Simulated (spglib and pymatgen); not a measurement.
## V2O5: one structure

This cell was written in a non-standard basis with a shifted origin.

```
V2O5
1.0
    0.00000     0.00000    -6.32490
    0.00000    11.41933     6.32490
    3.63468     0.00000     0.00000
O V
10 4
Direct
  0.38613   0.07120   0.76658
  0.89423   0.93136   0.76658
  0.34779   0.71104   0.26658
  0.54397   0.25280   0.26658
  0.17391   0.21104   0.76658
  0.18077   0.88960   0.26658
  0.69805   0.38960   0.76658
  0.06811   0.43136   0.26658
  0.06125   0.75280   0.76658
  0.85589   0.57120   0.26658
  0.10387   0.72008   0.26658
  0.13815   0.92232   0.76658
  0.80611   0.42232   0.26658
  0.43591   0.22008   0.76658
```

Question: Determine the space group and list the independent atoms.

Answer: Orthorhombic, point group mmm, Pearson symbol oP14; the primitive cell holds 14 atoms. Sites, in one of the equivalent choices of origin:

Space group Pmmn, origin choice 1 (No. 59); a = 3.6347 Å, b = 11.4193 Å, c = 6.3249 Å, α = β = γ = 90.00°

```json
[
 {"atom": "V", "site": "4e", "symmetry": "m..", "x": "0.5000", "y": "0.3511", "z": "0.0840"},
 {"atom": "O", "site": "2a", "symmetry": "mm2", "x": "0.0000", "y": "0.0000", "z": "0.0151"},
 {"atom": "O", "site": "4e", "symmetry": "m..", "x": "0.0000", "y": "0.1398", "z": "0.6631"},
 {"atom": "O", "site": "4e", "symmetry": "m..", "x": "0.0000", "y": "0.3184", "z": "0.0086"}
]
```

Coordinates from mp-754670 of the Materials Project (computed, not measured). Worked out with spglib and pymatgen to 0.01 Å.
